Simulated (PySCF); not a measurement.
Gas-phase reaction: 3 GaH3.NH3 + 2 N2 = 3 GaNH2 + 4 NH3

Energies from PySCF (xtb for GFN2), thermal terms from the rigid-rotor harmonic-oscillator model, ideal gas at 1 bar. † marks an energy on the PBE0/def2-TZVP geometry and frequencies; other levels use their own. MP2 and CCSD(T) freeze the core. All species are closed-shell singlets. Ga: all electrons, no relativistic terms. Adducts (GaH3.NH3) have no counterpoise correction, and HF, PBE, BLYP, B3LYP and PBE0 lack dispersion. GaH3.NH3, GaNH2: computed as isolated molecules; such fragments, hydroxides, amides, oligomers or adducts are transient or little studied in the gas. MP2 isn't extrapolated to the basis-set limit. CCSD(T) isn't extrapolated to the basis-set limit.

```json
[
 {"level": "CCSD(T)/def2-TZVPP†", "ΔH°(298 K), kJ": "152"},
 {"level": "GFN2-xTB", "ΔH°(298 K), kJ": "?"},
 {"level": "MP2/def2-SVP†", "ΔH°(298 K), kJ": "292"},
 {"level": "MP2/def2-TZVPP†", "ΔH°(298 K), kJ": "148"},
 {"level": "PBE/def2-SVP", "ΔH°(298 K), kJ": "129"},
 {"level": "PBE/def2-TZVP†", "ΔH°(298 K), kJ": "?"},
 {"level": "PBE0/def2-SVP†", "ΔH°(298 K), kJ": "144"},
 {"level": "r2SCAN/def2-TZVP†", "ΔH°(298 K), kJ": "?"},
 {"level": "LDA/def2-TZVP†", "ΔH°(298 K), kJ": "?"},
 {"level": "ωB97X-V/def2-TZVP†", "ΔH°(298 K), kJ": "145"}
]
```

Task: Complete the blanks.

Result: 
- GFN2-xTB, ΔH°(298 K), kJ: -329
- PBE/def2-TZVP†, ΔH°(298 K), kJ: 36
- r2SCAN/def2-TZVP†, ΔH°(298 K), kJ: 108
- LDA/def2-TZVP†, ΔH°(298 K), kJ: 49
